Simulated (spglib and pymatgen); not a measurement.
```yaml
crystal:
  lattice:
    - [1.68680, 0.97387, 6.19663]
    - [-1.68680, 0.97387, 6.19663]
    - [0.00000, -1.94775, 6.19663]
  atoms:
    - { symbol: Lu, position: [0.50000, 0.50000, 0.50000] }
    - { symbol: Ag, position: [0.00000, 0.00000, 0.00000] }
    - { symbol: O, position: [0.88890, 0.88890, 0.88890] }
    - { symbol: O, position: [0.11110, 0.11110, 0.11110] }
```

Problem. Compute the reciprocal basis b1, b2, b3 (a_i·b_j = 2π δ_ij).

Solution. rows in 1/Å:
```
 1.8625   1.0753   0.3380
-1.8625   1.0753   0.3380
 0.0000  -2.1506   0.3380
```

Zone volume 4.061 Å⁻³.

Problem. Reduce the Γ-centred 11×11×11 Monkhorst–Pack mesh by symmetry and time reversal: how many points are left?

Solution. 146 of 1331.

Coordinates from mp-1018025 of the Materials Project (computed, not measured). (spglib and pymatgen; tolerance 0.01 Å.)
